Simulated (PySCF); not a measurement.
Precursor series Nb OH-NH2. All species are isolated molecules in the gas phase. One relaxed conformer stands for each flexible species; it need not be the lowest.

The LUMO from two functionals at the same geometries (PBE-D3(BJ)/def2-SVP), both in PySCF: PBE-D3(BJ)/def2-TZVP and B3LYP-D3(BJ)/def2-TZVP. B3LYP has the VWN-RPA correlation part, as in Gaussian. 

```tsv
species	PBE-D3(BJ)/def2-TZVP (eV)	B3LYP-D3(BJ)/def2-TZVP (eV)
0 of 5 OH replaced by NH2 ([Nb(OH)5])	-2.52	-1.99
1 of 5 OH replaced by NH2 ([Nb(OH)4(NH2)])	-2.36	-1.81
2 of 5 OH replaced by NH2 ([Nb(OH)3(NH2)2])	-2.20	-1.62
3 of 5 OH replaced by NH2 ([Nb(OH)2(NH2)3])	-2.01	-1.40
4 of 5 OH replaced by NH2 ([Nb(OH)(NH2)4])	-1.69	-1.12
5 of 5 OH replaced by NH2	-1.72	-1.16
```

Over these rows, drawn at random from the members with no instability flagged (it was tested for open shells, ions and some series alone), PBE minus B3LYP-D3(BJ): mean -0.56 eV, from -0.60 eV to -0.53 eV.
